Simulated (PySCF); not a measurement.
Ligand exchange on a metal centre used in film growth or etching (Zr OH-H). Isolated molecules, 0 K electronic values unless said otherwise. One relaxed conformer stands for each flexible species; it need not be the lowest.

Method: TPSSh-D3(BJ)/def2-TZVP // PBE-D3(BJ)/def2-SVP (PySCF 2.14.0). 

```csv
species,coordination number,HOMO–LUMO gap (eV),LUMO (eV),charge on the central atom (Mulliken) (e)
0 of 4 OH replaced by H,4,7.31,-0.20,[?]
1 of 4 OH replaced by H ([Zr(OH)3(H)]),[?],[?],-0.55,1.52
2 of 4 OH replaced by H ([Zr(OH)2(H)2]),4,5.31,-1.74,1.24
3 of 4 OH replaced by H ([Zr(OH)(H)3]),4,5.28,-2.17,1.00
4 of 4 OH replaced by H,[?],5.06,-2.90,[?]
```

Question: Fill in the missing entries.

Answer: 
- 0 of 4 OH replaced by H, charge on the central atom (Mulliken) (e): 1.85
- 1 of 4 OH replaced by H ([Zr(OH)3(H)]), coordination number: 4
- 1 of 4 OH replaced by H ([Zr(OH)3(H)]), HOMO–LUMO gap (eV): 6.38
- 4 of 4 OH replaced by H, coordination number: 4
- 4 of 4 OH replaced by H, charge on the central atom (Mulliken) (e): 0.81
